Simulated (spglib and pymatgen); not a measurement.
# CeFeSi$_{2}$ in Cmcm

Space group Cmcm (No. 63); a = 4.0734 Å, b = 16.4961 Å, c = 4.0128 Å, α = β = γ = 90.00°

```csv
atom,site,symmetry,x,y,z
Ce,4c,m2m,0.0000,0.3892,0.2500
Fe,4c,m2m,0.0000,0.2496,0.7500
Si,4c,m2m,0.0000,0.0366,0.2500
Si,4c,m2m,0.0000,0.1870,0.2500
```

Task: What layers does a cut along (011) meet, and what is the surface unit cell?

Result: Surface mesh 4.073 Å × 16.977 Å, angle 90.0°, area 69.15 Å². The stacking repeats (up to a lateral shift) every 1.950 Å. Layers (atoms within 0.1 Å grouped), per mesh:

```tsv
layer	height (Å)	atoms	gap to next (Å)
1	0.00	Si	0.25
2	0.25	Fe2	0.25
3	0.49	Si	0.30
4	0.79	Ce	0.29
5	1.08	Si	0.29
6	1.36	Si	0.29
7	1.65	Ce	0.30
```

Structure: Materials Project mp-1025450, relaxed with DFT. Analysis: spglib and pymatgen, 0.01 Å.
